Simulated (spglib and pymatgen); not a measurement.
A powder of Ba2ZnReO6 is cubic.

Simulated powder pattern, Ag Kα, λ = 0.560885 Å (kinematic, ideal powder, no thermal factors, no anomalous dispersion; the 18 strongest lines at most, above 1 %, up to 2θ = 30°):

```
2θ (°)  I/Imax (%)
------  ----------
6.78            13
11.09          100
13.01          7.1
13.59          1.7
15.70           32
17.12          3.1
19.26           47
20.44          3.6
22.28           22
23.31          3.7
24.95           22
25.88          1.2
27.37          7.6
28.23          2.2
29.61           26
```

Task: Index the lines and give the lattice centring and cell parameters.

Result: With 1/d² = (h² + k² + l²)/a², the values of sin²θ stand in the ratios 3 : 8 : 11 : 12 : 16 : 19 : 24 : 27 : 32 : 35 : 40 : 43 : 48 : 51 : 56. Centring F, a = b = c = 8.212 Å, α = β = γ = 90.00°. Lines: 6.78° (111), 11.09° (220), 13.01° (311), 13.59° (222), 15.70° (400), 17.12° (331), 19.26° (422), 20.44° (511)+(333), 22.28° (440), 23.31° (531), 24.95° (620), 25.88° (533), 27.37° (444), 28.23° (551)+(711), 29.61° (642). The structure behind the pattern has space group Fm-3m (No. 225); the lines alone need not fix it.

The structure is the DFT-relaxed one (GGA, GGA+U or r2SCAN) of Materials Project entry mp-549970. (spglib and pymatgen; tolerance 0.01 Å.)
